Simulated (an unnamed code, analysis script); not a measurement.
# Free-standing triangular Fe monolayer, spacing 2.671 Å: turning one moment

Wanted: the stiffness of the order of a free-standing triangular Fe monolayer, spacing 2.671 Å against turning one moment and its images, from self-consistent constrained states.

Main program and level: unnamed code; PBE, PAW (library files).

In doubt: warnings of the run leave room for a lower electronic state (step 2), so energies may not be the lowest and differences between runs may mislead.

## (1) The starting structure

The cell holds 2 atoms: 2 Fe. Its edges and angles: a = 2.671 Å, b = 5.342 Å, c = 14.000 Å, α = 90.0°, β = 90.0°, γ = 120.0°. An idealised lattice of chosen spacing, in vacuum. Vacuum lies along c.

## (2) Starting state

First a free collinear run, to see which state the typed moments lead to.

Contents of input.yaml:

```yaml
crystal:
  lattice:
    - [2.671, 0.0, 0.0]
    - [-2.671, 4.626308, 0.0]
    - [0.0, 0.0, 14.0]
  atoms:
    - { symbol: Fe, position: [0.0, 0.0, 0.5], spin: 2.8 }
    - { symbol: Fe, position: [0.0, 0.5, 0.5], spin: -2.8 }
magnetization:
  spin_polarized: true
kpoints:
  mp_grid: { grid: [14, 7, 1] }
hamiltonian:
  xc: pbe
scf:
  occupations: { method: fermi_dirac, width: 0.1 }
  max_iter: 120
  convergence: { dr2_threshold: 1.0e-08 }
```

Started as:

```console
dft run input.yaml --threads 4 --pin off --max-ram 8192MiB --backend cpu --events-out ev --progress --plain --runs-dir out
```

Numbers of over 12 decimals in the logs are rounded to 6 here.

What it wrote:

```text
Engine: dft, aarch64-unknown-linux-gnu
Pseudopotentials: kind: paw
Pseudopotential: Fe, paw, valence charge 16, recommended cutoff 420 eV (normal), Fe.paw
Functional definition: PBE
  parameter kappa = 0.804
  parameter beta = 0.066725
  exchange = pbe_x(kappa = kappa, mu = beta*pi^2/3)
  correlation = pbe_c(beta = beta)
Crystal: 2 atoms, lattice volume = 172.996 Å³
Basis set: ecut = 420 eV, 3397 PW (Γ)
Bands: 23, of which v1, the nominal top of the filled ones, is band 16 counted from 1 (15 counted from 0)
Symmetry: 8 space group operations
Space group: Pmmm (ITA 47), of the structure as read, at distance tolerance 5.6e-5 Å
Magnetic group: BNS 47.255 (UNI 353), of the structure as read, at distance tolerance 5.6e-5 Å
k-points: 32 of 98
Non-local potential: Fe, projectors of the file, l = 0: 3, l = 1: 2, l = 2: 3, l = 3: 1
PAW form: soft (Blöchl's): semilocal exchange-correlation on the pseudo side does not see the compensation charge
PAW one-centre angular grid: Fe, 590 points (default); XC on 64 Gauss nodes
Initial density: superposition of atomic densities (neutral atoms: chi_scale 0, normalization atom)
Starting moments: Σ|m| = 5.6 μB on 2 of 2 sites
Starting magnetic order: antiferromagnet; a translation exchanges its spin sublattices: spin-degenerate at every k-point
Initial wavefunctions: pseudopotential atomic-orbital guess
Functional: x = pbe(κ = 0.804, μ = 0.219515), c = pbe(β = 0.066725)
SCF iter   1: F=—  HF=-8956.504252 eV  |F-HF|=—  |Δ(HF+E_count)|=         —  Δρ=2.38e-2 (↑2.38e-2 ↓2.38e-2)  dr2=1.27e0  dr2_m=7.48e-1  M=0.000 μB ∫|m|=6.315 μB  β_m=0.30  ethr=3.10e-3  ⟨swp⟩=7.3  Hψ=3671  notcnv=0
Mixer restart at iter 1: flushing history
preconditioner: auto → LDOS  [metal: Δε(μ)=0.010 eV  Ē_g=5.082 eV  σ=0.100 eV  W_gap=0.02  n_scr=22 (ndim 8)  ℏωp=11.3 eV  f_vac=0.680  D(μ)=5.50/eV (n_scr^D=34)]
spin=Collinear: LDOS preconditioning applied to the charge; magnetization (m = ρ↑ − ρ↓) channel mixes plain (no charge-response kernel on spin).
SCF iter   2: F=—  HF=-8956.736977 eV  |F-HF|=—  |Δ(HF+E_count)|=   2.33e-1  Δρ=1.63e-2 (↑1.63e-2 ↓1.63e-2)  dr2=6.31e-1  dr2_m=3.45e-1  M=0.000 μB ∫|m|=6.307 μB  β_m=0.62  ethr=3.10e-3  ⟨swp⟩=2.0  Hψ=1124  notcnv=0
SCF iter   3: F=—  HF=-8957.020689 eV  |F-HF|=—  |Δ(HF+E_count)|=   2.84e-1  Δρ=3.10e-3 (↑3.10e-3 ↓3.10e-3)  dr2=2.93e-2  dr2_m=3.33e-3  M=0.000 μB ∫|m|=6.294 μB  β_m=0.65  ethr=1.97e-3  ⟨swp⟩=3.9  Hψ=1490  notcnv=0
SCF iter   4: F=—  HF=-8957.056241 eV  |F-HF|=—  |Δ(HF+E_count)|=   3.56e-2  Δρ=1.52e-3 (↑1.52e-3 ↓1.52e-3)  dr2=4.67e-3  dr2_m=1.45e-3  M=0.000 μB ∫|m|=6.296 μB  β_m=0.79  ethr=9.17e-5  ⟨swp⟩=2.4  Hψ=1545  notcnv=0
SCF iter   5: F=—  HF=-8957.063687 eV  |F-HF|=—  |Δ(HF+E_count)|=   7.45e-3  Δρ=5.55e-4 (↑5.55e-4 ↓5.55e-4)  dr2=7.09e-4  dr2_m=2.54e-4  M=0.000 μB ∫|m|=6.290 μB  β_m=0.90  ethr=1.46e-5  ⟨swp⟩=2.2  Hψ=1202  notcnv=0
SCF iter   6: F=—  HF=-8957.064613 eV  |F-HF|=—  |Δ(HF+E_count)|=   9.27e-4  Δρ=1.96e-4 (↑1.96e-4 ↓1.96e-4)  dr2=3.99e-5  dr2_m=3.57e-5  M=0.000 μB ∫|m|=6.291 μB  β_m=0.95  ethr=2.22e-6  ⟨swp⟩=2.1  Hψ=1172  notcnv=0
SCF iter   7: F=—  HF=-8957.064734 eV  |F-HF|=—  |Δ(HF+E_count)|=   1.20e-4  Δρ=9.17e-5 (↑9.17e-5 ↓9.17e-5)  dr2=3.58e-6  dr2_m=8.71e-6  M=0.000 μB ∫|m|=6.292 μB  β_m=0.97  ethr=1.25e-7  ⟨swp⟩=2.0  Hψ=1253  notcnv=0
SCF iter   8: F=—  HF=-8957.064761 eV  |F-HF|=—  |Δ(HF+E_count)|=   2.69e-5  Δρ=3.01e-5 (↑3.01e-5 ↓3.01e-5)  dr2=1.29e-6  dr2_m=7.36e-7  M=0.000 μB ∫|m|=6.293 μB  β_m=0.99  ethr=1.12e-8  ⟨swp⟩=2.5  Hψ=1383  notcnv=0
SCF iter   9: F=—  HF=-8957.064763 eV  |F-HF|=—  |Δ(HF+E_count)|=   2.70e-6  Δρ=1.32e-5 (↑1.32e-5 ↓1.32e-5)  dr2=3.64e-7  dr2_m=1.25e-7  M=0.000 μB ∫|m|=6.292 μB  β_m=0.99  ethr=4.03e-9  ⟨swp⟩=2.0  Hψ=1287  notcnv=0
SCF iter  10: F=—  HF=-8957.064763 eV  |F-HF|=—  |Δ(HF+E_count)|=   5.19e-8  Δρ=2.65e-6 (↑2.65e-6 ↓2.65e-6)  dr2=8.19e-9  dr2_m=7.34e-9  M=0.000 μB ∫|m|=6.292 μB  β_m=1.00  ethr=1.14e-9  ⟨swp⟩=2.2  Hψ=1207  notcnv=0
SCF iter  11: F=-8957.064763 eV  HF=-8957.064763 eV  |F-HF|=4.02e-9  |Δ(HF+E_count)|=   1.50e-8  Δρ=1.11e-6 (↑1.11e-6 ↓1.11e-6)  dr2=4.89e-9  dr2_m=2.16e-10  M=0.000 μB ∫|m|=6.292 μB  ethr=2.56e-11  ⟨swp⟩=1.0  Hψ=2181  notcnv=0
SCF 1 converged in 11 iterations: F = -8957.064763 eV  dr2 = 4.89e-9
  greatest PAW one-centre occupation: 1.002 electrons in one spin orbital (limit 2), on the Fe atom at site 1 (counted from 0), in its partial waves of l = 1
WARN: an SCF from ferromagnetic starting moments (-2.93, -2.93 Bohr magnetons, atom by atom) was not made, by what the run has read of turns of its moments that order reads lower: the deck asks for what bars it, or types moments that do (magnetization.spin_polarized, in the input reference, names some of the keys), or the run goes by scf.lower_state_search: light, the default, which as a rule tries one only behind a  [...]
SCF converged after 11 iterations
Magnetization: 0.0000 μB (16.0000 up, 16.0000 down)
Absolute magnetization: 6.2921 μB (∫|ρ↑−ρ↓|, with the PAW one-centre terms)
Spin contamination: 2.7756 ħ² per cell (⟨S²⟩ above its minimum at these occupations)
Per-site moments (μB) at R_I (Å): [(2.952189, 1.1017875), (-2.952189, 1.1017875)]
Free energy (F): -8957.064763 eV
Harris-Foulkes:  -8957.064763 eV  (|F-HF|=4.02e-9)
Internal energy: -8956.916143 eV  (E = F + TS)
E sigma→0 (E₀):  -8956.990453 eV
Entropy (-TS):   -0.148621 eV (-74.310 meV/atom)
Fermi energy:    -1.110884 eV
--- Per-component energies (eV) ---
  E_band       = -1059.140642
  E_kinetic    = 684.817834
  E_local      = -18822.624568  (includes V_loc(G=0)·N_el)
  E_nonlocal   = 451.113125
  E_hartree    = 8765.109374
  E_xc         = -227.220964
  E_vxc        = -291.872839  (∫ρ·V_xc dr)
  E_paw        = -2740.288974  (= ΣΔE_a)
  E_vpaw       = -610.785760  (= ΣTr[D̂ρ^β])
  E_aug_tail   = 0.001783  (compensation charges beyond the density's cutoff)
  E_ewald      = 2932.176247
  E_smearing   = -0.148621  (= −TS)
  E_closure    = 0.000000  (closes the sum)
  Σ components = -8957.064763   (vs F -8957.064763, Δ=0.00e0)
```

Elapsed: 3.1 s, on 4 threads of Arm Neoverse V2, shared host; peak memory 0.53 GiB.

Spin moment in the atom's sphere by atom:

```csv
atom,spin moment in the atom's sphere (μB)
Fe1,2.95
Fe2,-2.95
```

Tables count atoms from 1; parts of the log count from 0.

The run ends antiferromagnetic, with a net moment of 0 μB a cell. Only this order was typed.

## (3) The same state on a denser mesh

Levels at the Fermi energy are partly filled, so moments and energy differences can hang on the k-mesh, and the state is solved again on a denser one.

input.yaml, the sections that differ from step 2:

```yaml
crystal:
  lattice:
    - [2.671, 0.0, 0.0]
    - [-2.671, 4.626308, 0.0]
    - [0.0, 0.0, 14.0]
  atoms:
    - { symbol: Fe, position: [0.0, 0.0, 0.5], spin: 2.95 }
    - { symbol: Fe, position: [0.0, 0.5, 0.5], spin: -2.95 }
kpoints:
  mp_grid: { grid: [24, 12, 1] }
basis:
  ecutwfc: 420.0
checkpoint:
  read: start
  write: ck
  compress: false
  write_wavefunctions: false
  write_every: 100000
# magnetization, hamiltonian, scf: as in step 2
```

What it wrote:

```text
[...]
SCF converged after 6 iterations
Magnetization: 0.0000 μB (16.0000 up, 16.0000 down)
Absolute magnetization: 6.2821 μB (∫|ρ↑−ρ↓|)
[...]
Per-site moments (μB) at R_I (Å): [(2.948256, 1.1017875), (-2.948255, 1.1017875)]
Free energy (F): -8957.064465 eV
[...]
Internal energy: -8956.914394 eV  (E = F + TS)
E sigma→0 (E₀):  -8956.989429 eV
Entropy (-TS):   -0.150071 eV (-75.036 meV/atom)
Fermi energy:    -1.110383 eV
[...]
```

The job ended after 5.7 s (4 threads; peak memory 0.75 GiB; 22 s of CPU time).

Spin moment in the atom's sphere by atom:

```csv
atom,spin moment in the atom's sphere (μB)
Fe1,2.95
Fe2,-2.95
```

The run ends antiferromagnetic, with a net moment of 0 μB a cell, against 0 μB on the first mesh.

## (4) Turned states in one run

A canted state is in general not stationary, so a lock holds the direction of each moment by a field that the run finds for itself, whatever its sign. One batch solves all states on one mesh, so that their energies can be subtracted.

The input counts atoms from 0. Atom 1 (Fe) is the turned one, and with it all its lattice images.

input.yaml, the sections that differ from step 3:

```yaml
crystal:
  lattice:
    - [2.671, 0.0, 0.0]
    - [-2.671, 4.626308, 0.0]
    - [0.0, 0.0, 14.0]
  atoms:
    - { symbol: Fe, position: [0.0, 0.0, 0.5], spin: 2.95, spin_axis: [0.0, 0.0, 1.0] }
    - { symbol: Fe, position: [0.0, 0.5, 0.5], spin: 2.95, spin_axis: [0.0, 0.0, -1.0] }
magnetization:
  noncollinear: true
magnetic_configurations:
  lock: { kind: axis }
  seed: rotate
  angular_fan:
    site: 1
    rotation_axis: [0, 1, 0]
    angles_deg: [0, 30, 60, 90, 135, 180]
# kpoints, hamiltonian, scf, basis: as in step 3
# checkpoint: removed
```

What it wrote:

```text
[...]
Crystal: 2 atoms, lattice volume = 172.996 Å³
Basis set: ecut = 420 eV, 3397 PW (Γ)
Bands: 40, of which v1, the nominal top of the filled ones, is band 32 counted from 1 (31 counted from 0)
[... 1 set-up line left out ...]
k-points: 146 of 288 (irreducible under 2 space group operations)
[...]
Starting moments: Σ|m| = 5.9 μB on 2 of 2 sites
[...]
SCF iter   1: F=-8955.043683 eV  HF=-8957.497515 eV  |F-HF|=2.45e0  |Δ(HF+E_count)|=         —  Δρ=3.81e-2  dr2=3.40e0  dr2_m=3.83e-1  ethr=1.05e-2  |M|=7.90e-17 ∫|m|=5.95e0 μB  |m|>n=3.7e-2 m-floor=3.7e-2 τ_xc=7.3e-13 mc-row=3.7e-2  β_m=0.30  ⟨swp⟩=5.5  Hψ=52218  notcnv=0
automatic band count: the SCF goes on with 48 bands, as 40 were too few: the levels above may hold too much charge
[...]
SCF iter   2: F=-8956.133086 eV  HF=-8957.083206 eV  |F-HF|=9.50e-1  |Δ(HF+E_count)|=   4.14e-1  Δρ=3.57e-2  dr2=1.42e0  dr2_m=1.51e-1  ethr=1.05e-2  |M|=1.58e-16 ∫|m|=6.19e0 μB  |m|>n=1.4e-2 m-floor=1.4e-2 τ_xc=5.2e-12 mc-row=1.4e-2  β_m=0.29  ⟨swp⟩=5.1  Hψ=18414  notcnv=0  defer=169
[...]
SCF iter  14: F=-8957.064465 eV  HF=-8957.064465 eV  |F-HF|=1.23e-9  |Δ(HF+E_count)|=   1.29e-8  Δρ=1.13e-6  dr2=1.04e-9  dr2_m=3.07e-10  ethr=3.37e-10  |M|=5.93e-17 ∫|m|=6.28e0 μB  |m|>n=2.6e-2 m-floor=2.6e-2 τ_xc=6.6e-6 mc-row=2.6e-2  ⟨swp⟩=2.9  Hψ=12985  notcnv=0
SCF 1 converged in 14 iterations: F = -8957.064465 eV  dr2 = 1.04e-9
[...]
the search or the solves at the SCF's close seem to have found levels that the self-consistency loop had missed (the run counts 15). By its estimate they hold under 1e-12 electrons; where the run keeps them, the occupations were computed again with them
── magnetic configuration reference member: converged ──
── magnetic configuration member 1/6: fan1.0 ──
Bands: 48, of which v1, the nominal top of the filled ones, is band 32 counted from 1 (31 counted from 0)
[...]
SCF 1 converged in 2 iterations: F = -8957.064465 eV  dr2 = 8.12e-10
[...]
── member 1 fan1.0: converged ──
── magnetic configuration member 2/6: fan1.30 ──
Symmetry: 2 space group operations
k-points: 146 of 288
[...]
Constraint outer step 1 at iter 17: max|Δm| = 1.79e-2 μB  λ_eff = 1.000 eV/μB²  [c0 t0: gradient δμ = -3.584e-2 eV/μB]
[...]
SCF 1 converged in 31 iterations: F = -8957.091751 eV  dr2 = 2.95e-10
── member 2 fan1.30: converged ──
── magnetic configuration member 3/6: fan1.60 ──
[...]
SCF 1 converged in 31 iterations: F = -8957.165725 eV  dr2 = 3.12e-9
── member 3 fan1.60: converged ──
── magnetic configuration member 4/6: fan1.90 ──
[...]
SCF 1 converged in 27 iterations: F = -8957.253713 eV  dr2 = 5.32e-10
── member 4 fan1.90: converged ──
── magnetic configuration member 5/6: fan1.135 ──
[...]
SCF 1 converged in 26 iterations: F = -8957.353059 eV  dr2 = 8.15e-9
at 1 of the mixer's solves, the last at iteration 24, it left a direction of its history that read negative out of its fit and stepped the other way along it
── member 5 fan1.135: converged ──
── magnetic configuration member 6/6: fan1.180 ──
[...]
SCF 1 converged in 10 iterations: F = -8957.384109 eV  dr2 = 2.18e-9
── member 6 fan1.180: converged ──
SCF converged after 14 iterations
Stability not checked: this state was not tested for a lower state beside it, because a magnetisation constraint still acts at the end of the SCF (magnetization_constraint; see scf.lower_state_search)
Magnetization: |M| = 0.0000 μB,  M = (+0.0000, +0.0000, -0.0000) μB
Absolute magnetization: 6.2821 μB (∫|m|)
  site 0: m = (-0.0000, -0.0000, +2.9483) μB, |m| = 2.9483 μB  (R = 1.10 Å)
  site 1: m = (+0.0000, -0.0000, -2.9483) μB, |m| = 2.9483 μB  (R = 1.10 Å)
--- Magnetisation constraints (ε_frz = 1.0e-4 eV) ---
  site  kind           target                      achieved (μB)             |Δ|max (μB)  g (eV/μB)                   λ_eff  esc  ok   flags
  0     per_site_axis  ê (+0.000, +0.000, +1.000)  (-0.000, +0.000, +2.948)  3.47e-32     (-6.9e-32, +0.0e0, +0.0e0)  1.000  0    yes
  1     per_site_axis  ê (+0.000, +0.000, -1.000)  (+0.000, +0.000, -2.948)  6.55e-16     (+1.3e-15, +0.0e0, +0.0e0)  1.000  0    yes
Free energy (F): -8957.064465 eV
[...]
Internal energy: -8956.914389 eV  (E = F + TS)
E sigma→0 (E₀):  -8956.989427 eV
Entropy (-TS):   -0.150075 eV (-75.038 meV/atom)
Fermi energy:    -1.110331 eV
[...]
--- Band table (eV; the first three rows and the last of 146) ---
  k-point 0: bands = [... 28 lower, -1.8010, -1.8010, -0.8875, -0.8875, -0.7909, -0.7909, -0.7466, -0.7466, ... 12 higher]
  k-point 1: bands = [... 28 lower, -1.8368, -1.8368, -1.0921, -1.0921, -0.7513, -0.7513, -0.5421, -0.5421, ... 12 higher]
  k-point 2: bands = [... 28 lower, -1.9661, -1.9661, -1.2966, -1.2966, -0.7738, -0.7738, -0.4748, -0.4748, ... 12 higher]
  k-point 145: bands = [... 28 lower, -2.0449, -2.0449, -1.8908, -1.8908, -0.7463, -0.7463, -0.1896, -0.1896, ... 12 higher]
--- Magnetic configurations: 6 members + reference (common group order 2, 146 k-points under it; axis lock λ = 1 eV/μ_B², moment radius default, seed rotate, symmetry detected) ---
  F: the free energy, without the constraint's penalty, at the texture the member reached; Δ(F+E_count)@target: (F + electron-count term + first-order target correction) against the reference's — the energy at the target texture, the difference a fit consumes
  member                      status             F (eV) Δ(F+E_count)@target (meV)  max|Δm| μB  max|g| eV/μB  outer  esc   |G|
  reference                converged      -8957.0644647                    +0.000    6.55e-16      1.31e-15      0    0     8
  fan1.0                   converged      -8957.0644647                    -0.000    6.55e-16      1.31e-15      0    0     8
  fan1.30                  converged      -8957.0917507                   -27.313     4.02e-4       3.50e-2      1    0     2
[...]
fan1.135                 converged      -8957.3530589                  -288.584     2.17e-4       2.82e-2      1    0     2
  fan1.180                 converged      -8957.3841088                  -319.644    3.67e-16      7.34e-16      0    0     8
  no lower state was looked for behind 7 of the runs: none is made under a magnetisation constraint held to the close
```

Elapsed: 10 min, on 4 threads; peak memory 2 GiB.

The batch gives an energy and a set of moments for each member that converges.

## (5) Side runs that gave no result

| changed | outcome |
| --- | --- |
| crystal.atoms[0].symbol | refused or stopped by the program |

## (6) Analysis

All numbers here come from the batch. Energies are free energies plus the run's first-order correction to the targets, less the reference.

```csv
angle (°),energy (meV a cell),turned moment (μB)
0,0.00,2.948
30,-27.31,2.952
60,-101.28,2.960
90,-189.23,2.974
135,-288.58,2.991
180,-319.64,2.996
```

A fit E(θ) = A (1 − cos θ) + B sin²θ to the 5 turned states whose moment kept its size within 15 % gives A = -160 meV and B = -28.8 meV, with an r.m.s. miss of 0.79 meV. A > 0 favours the reference's alignment.

## (7) Results

```
energy at 180°     : -320 meV a cell
turned moment      : 2.95 μB at 0°, 3.00 μB at 180°
bilinear term A    : -160 meV
biquadratic term B : -28.8 meV
```

Turning by 180° lowers the energy by 320 meV, so the antiferromagnetic reference is not the lowest state. The turned moment keeps its size within 1.6 %. The biquadratic term is 18 % of the bilinear one, so a Heisenberg term alone is not enough; B < 0 softens the collinear states, though not enough for a canted minimum. With two magnetic atoms a cell and E = −Σ J e·e over ordered pairs, the couplings of one atom to all images of the other sum to 80.1 meV. Spin–orbit coupling is switched off, and couplings of the turned atom to its own lattice images don't enter, since these turn with it. Energies are free energies at a smearing of 0.1 eV, and with partly filled levels differences shift, at times strongly, as the smearing goes to zero. The cell was taken as built, with atoms unrelaxed.

[Logs and program files are shortened in this print: banners, set-up blocks, solver, clock and traceback lines can be left out without a mark of their own.]

[Logs are printed without paths, hosts, clocks, repeated set-up lines and the standing remarks that a program may print on its own settings, such as how far it seeks lower states.]

[Hosts, paths, dates, database ids (printed as entryN), source tags and the programs' standing remarks are cut or masked in the printed files.]
